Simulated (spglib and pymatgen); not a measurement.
Simulated powder pattern, Fe Kα, λ = 1.93735 Å (kinematic, ideal powder, no thermal factors, no anomalous dispersion; the 14 strongest lines at most, above 1 %, up to 2θ = 90°):

```tsv
2θ (°)	I/Imax (%)
22.34	5.7
22.52	1.4
25.91	7.3
36.85	100
37.08	99
43.62	1.3
53.28	53
60.01	1.3
60.32	1.5
66.39	20
66.54	39
66.98	19
78.42	17
78.98	17
```

Task: Pick the candidate that matches the pattern.
A. Ba2LaNbO6, C2/m (No. 12), a = 10.6243 Å, b = 6.1512 Å, c = 6.2210 Å, α = γ = 90.00°, β = 124.97°
B. Ba2BiIrO6, Fm-3m (No. 225), a = b = c = 8.5960 Å, α = β = γ = 90.00°
C. Ba2ScIrO6, Fm-3m (No. 225), a = b = c = 8.2356 Å, α = β = γ = 90.00°
D. Ba2LaIrO6, R-3, hexagonal axes (No. 148), a = b = 6.1291 Å, c = 14.8813 Å, α = β = 90.00°, γ = 120.00°

Result: D, Ba2LaIrO6, R-3, hexagonal axes (No. 148), a = b = 6.1291 Å, c = 14.8813 Å, α = β = 90.00°, γ = 120.00°

Other candidates: Ba2LaNbO6, DFT-relaxed, Materials Project mp-553281; Ba2BiIrO6, DFT-relaxed, Materials Project mp-1095109; Ba2ScIrO6, DFT-relaxed, Materials Project mp-10302.

Coordinates from mp-550081 of the Materials Project (computed, not measured). (spglib and pymatgen; tolerance 0.01 Å.)
